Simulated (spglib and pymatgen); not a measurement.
# CsGd2Ag3Te5: one structure

Space group Cmcm (No. 63); a = 4.591 Å, b = 16.349 Å, c = 18.794 Å, α = 90.00°, β = 90.00°, γ = 90.00°

```tsv
atom	site	symmetry	x	y	z
Cs	4c	m2m	0.0000	0.5583	0.2500
Gd	8f	m..	0.0000	0.3082	0.0939
Ag	4c	m2m	0.0000	0.1582	0.7500
Ag	8f	m..	0.0000	0.0833	0.0322
Te	8f	m..	0.0000	0.0633	0.6185
Te	8f	m..	0.0000	0.6759	0.0711
Te	4c	m2m	0.0000	0.2474	0.2500
```

**Question.** Which lines does a powder of this crystal give with Cu Kα radiation (λ = 1.54184 Å)?

**Answer.** Simulated powder pattern, Cu Kα, λ = 1.54184 Å (kinematic, ideal powder, no thermal factors, no anomalous dispersion; the 30 strongest lines at most, above 1 %, up to 2θ = 90°):

```json
[
 {"2θ (°)": "9.41", "d (Å)": "9.397", "I/Imax (%)": "23", "hkl": "(002)"},
 {"2θ (°)": "10.82", "d (Å)": "8.174", "I/Imax (%)": "26", "hkl": "(020)"},
 {"2θ (°)": "11.81", "d (Å)": "7.496", "I/Imax (%)": "24", "hkl": "(021)"},
 {"2θ (°)": "22.22", "d (Å)": "4.000", "I/Imax (%)": "17", "hkl": "(112)"},
 {"2θ (°)": "25.37", "d (Å)": "3.511", "I/Imax (%)": "53", "hkl": "(130)"},
 {"2θ (°)": "25.81", "d (Å)": "3.452", "I/Imax (%)": "100", "hkl": "(131)"},
 {"2θ (°)": "26.09", "d (Å)": "3.415", "I/Imax (%)": "36", "hkl": "(025)"},
 {"2θ (°)": "27.11", "d (Å)": "3.289", "I/Imax (%)": "95", "hkl": "(132)"},
 {"2θ (°)": "28.50", "d (Å)": "3.132", "I/Imax (%)": "77", "hkl": "(006)"},
 {"2θ (°)": "30.56", "d (Å)": "2.925", "I/Imax (%)": "30", "hkl": "(026)"},
 {"2θ (°)": "31.82", "d (Å)": "2.813", "I/Imax (%)": "85", "hkl": "(134)"},
 {"2θ (°)": "32.36", "d (Å)": "2.767", "I/Imax (%)": "22", "hkl": "(045)"},
 {"2θ (°)": "33.65", "d (Å)": "2.663", "I/Imax (%)": "68", "hkl": "(150)"},
 {"2θ (°)": "35.02", "d (Å)": "2.562", "I/Imax (%)": "58", "hkl": "(152)"},
 {"2θ (°)": "35.11", "d (Å)": "2.556", "I/Imax (%)": "18", "hkl": "(116)"},
 {"2θ (°)": "35.18", "d (Å)": "2.551", "I/Imax (%)": "35", "hkl": "(027)"},
 {"2θ (°)": "35.94", "d (Å)": "2.499", "I/Imax (%)": "23", "hkl": "(063)"},
 {"2θ (°)": "38.51", "d (Å)": "2.337", "I/Imax (%)": "19", "hkl": "(136)"},
 {"2θ (°)": "38.87", "d (Å)": "2.317", "I/Imax (%)": "15", "hkl": "(154)"},
 {"2θ (°)": "39.24", "d (Å)": "2.296", "I/Imax (%)": "87", "hkl": "(200)"},
 {"2θ (°)": "41.56", "d (Å)": "2.173", "I/Imax (%)": "30", "hkl": "(155)"},
 {"2θ (°)": "42.38", "d (Å)": "2.133", "I/Imax (%)": "92", "hkl": "(137)"},
 {"2θ (°)": "44.33", "d (Å)": "2.044", "I/Imax (%)": "25", "hkl": "(080)"},
 {"2θ (°)": "49.21", "d (Å)": "1.852", "I/Imax (%)": "34", "hkl": "(206)"},
 {"2θ (°)": "50.09", "d (Å)": "1.821", "I/Imax (%)": "18", "hkl": "(175)"},
 {"2θ (°)": "50.54", "d (Å)": "1.806", "I/Imax (%)": "15", "hkl": "(226)"},
 {"2θ (°)": "53.72", "d (Å)": "1.706", "I/Imax (%)": "20", "hkl": "(227)"},
 {"2θ (°)": "54.26", "d (Å)": "1.691", "I/Imax (%)": "14", "hkl": "(263)"},
 {"2θ (°)": "60.67", "d (Å)": "1.526", "I/Imax (%)": "19", "hkl": "(280)"},
 {"2θ (°)": "73.28", "d (Å)": "1.292", "I/Imax (%)": "18", "hkl": "(337)"}
]
```

Structure: Materials Project mp-1190455, relaxed with DFT. By spglib and pymatgen, symprec 0.01 Å.
